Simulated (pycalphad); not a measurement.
Source of the numbers: pycalphad with the COST 507 light-alloy database (1999); pressure 1 atm. The database dates from 1999; later assessments differ in places, in temperatures and in the compounds included. Kinetics are ignored, which matters at the lower temperatures.

Mg-21.81Zn-7.556Cu (wt.%): equilibrium cooling sequence

| T (K) | phases above | phases below |
|---|---|---|
| 808.6 | liquid | hcp + liquid |
| 714.3 | hcp + liquid | hcp + LAVES_C15 + liquid |
| 682 ± 2 | hcp + LAVES_C15 + liquid | hcp + LAVES_C15 + LAVES_C36 |

Changes were sought between steps of 20 K, so a narrower field can be missed.

Database names, with the compositions (at.%) that they take in these runs: LAVES_C15: Zn 41-45 Mg 33 Cu 22-26; LAVES_C36: Zn 49 Mg 33 Cu 17.
